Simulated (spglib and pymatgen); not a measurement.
```cif
data_Mg2Si4Tm4
_chemical_formula_sum 'Tm4 Mg2 Si4'
_space_group_name_H-M_alt 'P4/mbm'
_space_group_IT_number 127
_space_group_name_Hall '-P 4 2ab'
_cell_length_a 7.07309
_cell_length_b 7.07309
_cell_length_c 4.13877
_cell_angle_alpha 90.000
_cell_angle_beta 90.000
_cell_angle_gamma 90.000
loop_
_atom_site_label
_atom_site_type_symbol
_atom_site_symmetry_multiplicity
_atom_site_Wyckoff_symbol
_atom_site_fract_x
_atom_site_fract_y
_atom_site_fract_z
_atom_site_occupancy
Tm1 Tm 4 h 0.32190 0.17810 0.50000 1
Mg1 Mg 2 a 0.00000 0.00000 0.00000 1
Si1 Si 4 g 0.11857 0.38143 0.00000 1
```

### Question
Describe the stacking of atomic layers parallel to (001) and the surface mesh of an ideal cut.

### Answer
Surface mesh 7.073 Å × 7.073 Å, angle 90.0°, area 50.03 Å². The stacking repeats (up to a lateral shift) every 4.139 Å. Layers (atoms within 0.1 Å grouped), per mesh:

| layer | height (Å) | atoms | gap to next (Å) |
|---|---|---|---|
| 1 | 0.00 | Mg2 Si4 | 2.07 |
| 2 | 2.07 | Tm4 | 2.07 |

Structure: Materials Project mp-1206569, relaxed with DFT. (spglib and pymatgen; tolerance 0.01 Å.)
